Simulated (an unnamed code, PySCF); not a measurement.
Process, species as SMILES: [CH3][Ge]([CH3])([CH3])[F] [fluoro(trimethyl)germane] + 4 [H][H] (H2) -> 3 C (CH4) + F (HF) + [GeH4] (GeH4)
Each molecule is optimised on its own at B3LYP-D3(BJ)/def2-TZVP (unnamed code).

Quantity: energy of full hydrogenation (0 K, with B3LYP-D3(BJ) harmonic zero-point energies from PySCF), in eV. Cores are frozen in the correlated levels unless marked. No spin-orbit coupling. Frozen are the shells of the preceding noble gas and the d and f shells that filled before the atom's block. Non-relativistic. Basis-set limits of correlation are two-point, X^-3; Hartree-Fock from the larger set.

```csv
level,program,energy of full hydrogenation (eV)
B3LYP-D4/def2-TZVPD,unnamed code + dftd4,0.00
B3LYP/def2-TZVPD,unnamed code,-0.25
wB97M-V/def2-TZVPD,unnamed code,0.04
B2PLYP-D3(BJ)/def2-TZVPD,unnamed code + dftd3,…
"CCSD(T)/CBS(cc-pVTZ,cc-pVQZ)",unnamed code,0.16
```

### Question
What belongs in the gaps?

### Answer

- B2PLYP-D3(BJ)/def2-TZVPD, energy of full hydrogenation (eV): 0.12
